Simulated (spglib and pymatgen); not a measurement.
A powder of Er8Ga3Co is hexagonal.

Simulated powder pattern, Cu Kα, λ = 1.54184 Å (kinematic, ideal powder, no thermal factors, no anomalous dispersion; the 18 strongest lines at most, above 1 %, up to 2θ = 90°):

| 2θ (°) | I/Imax (%) |
|---|---|
| 24.61 | 19 |
| 30.67 | 46 |
| 31.88 | 22 |
| 33.61 | 100 |
| 34.17 | 20 |
| 36.51 | 88 |
| 41.00 | 12 |
| 41.32 | 8.2 |
| 50.46 | 17 |
| 53.63 | 6.2 |
| 55.54 | 9.3 |
| 56.05 | 11 |
| 56.30 | 11 |
| 62.59 | 17 |
| 62.82 | 10 |
| 63.87 | 9.1 |
| 65.71 | 8.6 |
| 66.62 | 12 |

Question: Index the lines and give the lattice centring and cell parameters.

Answer: Centring P, a = 9.845 Å, b = 9.845 Å, c = 6.836 Å, α = 90.00°, β = 90.00°, γ = 120.00°. Lines: 24.61° (2 0 -2 1), 30.67° (2 1 -3 1), 31.88° (1 1 -2 2), 33.61° (2 0 -2 2), 34.17° (3 0 -3 1), 36.51° (2 2 -4 0), 41.00° (1 0 -1 3), 41.32° (3 0 -3 2), 50.46° (4 0 -4 2), 53.63° (0004), 55.54° (5 0 -5 1), 56.05° (3 1 -4 3)+(3 3 -6 0), 56.30° (4 1 -5 2), 62.59° (3 2 -5 3), 62.82° (3 3 -6 2), 63.87° (4 2 -6 2), 65.71° (6 0 -6 0), 66.62° (2 2 -4 4). The structure behind the pattern has space group P6₃mc (No. 186); the lines alone need not fix it.

Coordinates from mp-862995 of the Materials Project (computed, not measured). (spglib and pymatgen; tolerance 0.01 Å.)
